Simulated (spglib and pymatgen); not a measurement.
Space group P4/mbm (No. 127); a = 5.6906 Å, b = 5.6906 Å, c = 3.2339 Å, α = 90.00°, β = 90.00°, γ = 90.00°

| atom | site | symmetry | x | y | z |
|---|---|---|---|---|---|
| Fe | 2a | 4/m.. | 0.0000 | 0.0000 | 0.0000 |
| B | 4g | m.2m | 0.3842 | 0.1158 | 0.0000 |
| W | 4h | m.2m | 0.1779 | 0.3221 | 0.5000 |

The cell is strained by +3 % along [100]; perpendicular directions and fractional coordinates are kept.

Problem. Which space group has the crystal after this change?

Solution. Orthorhombic, point group mmm (order 8, from 16), Pearson symbol oP10. Sites in one of the equivalent settings:

Space group Pbam (No. 55); a = 5.691 Å, b = 5.861 Å, c = 3.234 Å, α = 90.00°, β = 90.00°, γ = 90.00°

| atom | site | symmetry | x | y | z |
|---|---|---|---|---|---|
| Fe | 2a | ..2/m | 0.0000 | 0.0000 | 0.0000 |
| B | 4g | ..m | 0.1158 | 0.3842 | 0.0000 |
| W | 4h | ..m | 0.3221 | 0.1779 | 0.5000 |

Coordinates from mp-613327 of the Materials Project (computed, not measured). Analysis: spglib and pymatgen, 0.01 Å.
